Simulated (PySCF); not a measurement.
Gas-phase reaction: Sn(CH3)4 + 3 SnCl4 ⇌ 4 SnHCl + C4H8 (isobutene) + 4 Cl2

Computed with PySCF (xtb for GFN2) and rigid-rotor harmonic-oscillator thermochemistry at 1 bar. † marks an energy on the PBE0/def2-TZVP geometry and frequencies; other levels use their own. MP2 freezes the core. All species are closed-shell singlets. B3LYP is the form with VWN-RPA correlation. Sn: scalar-relativistic def2 core potential, no spin-orbit coupling. SnHCl: computed as isolated molecules; such fragments, hydroxides, amides, oligomers or adducts are transient or little studied in the gas. MP2 isn't extrapolated to the basis-set limit.

```tsv
level	ΔH°(298 K), kJ
B3LYP/def2-TZVP†	1375
GFN2-xTB	498
MP2/def2-TZVPP†	(withheld)
PBE/def2-SVP	(withheld)
PBE/def2-TZVP†	(withheld)
PBE0/def2-SVP†	(withheld)
r2SCAN/def2-TZVP†	1591
LDA/def2-TZVP†	1551
```

Question: What belongs in the gaps?

Answer: 
- MP2/def2-TZVPP†, ΔH°(298 K), kJ: 1685
- PBE/def2-SVP, ΔH°(298 K), kJ: 1462
- PBE/def2-TZVP†, ΔH°(298 K), kJ: 1413
- PBE0/def2-SVP†, ΔH°(298 K), kJ: 1565
